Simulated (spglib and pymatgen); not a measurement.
```yaml
crystal:
  lattice:
    - [-2.11565, 2.11565, 4.90413]
    - [2.11565, -2.11565, 4.90413]
    - [2.11565, 2.11565, -4.90413]
  atoms:
    - { symbol: Yb, position: [0.00000, 0.00000, 0.00000] }
    - { symbol: Si, position: [0.62178, 0.62178, 0.00000] }
    - { symbol: Si, position: [0.37822, 0.37822, 0.00000] }
    - { symbol: Pt, position: [0.75000, 0.25000, 0.50000] }
    - { symbol: Pt, position: [0.25000, 0.75000, 0.50000] }
```

Task: Give the reciprocal lattice vectors (with 2π) and the volume of the Brillouin zone.

Result: rows in 1/Å:
```
0.0000  1.4849  0.6406
1.4849  0.0000  0.6406
1.4849  1.4849  0.0000
```

Zone volume 2.825 Å⁻³.

Task: How many irreducible k-points remain of a Γ-centred 11×11×11 mesh, with time reversal?

Result: 126 of 1331.

Coordinates from mp-4936 of the Materials Project (computed, not measured). By spglib and pymatgen, symprec 0.01 Å.
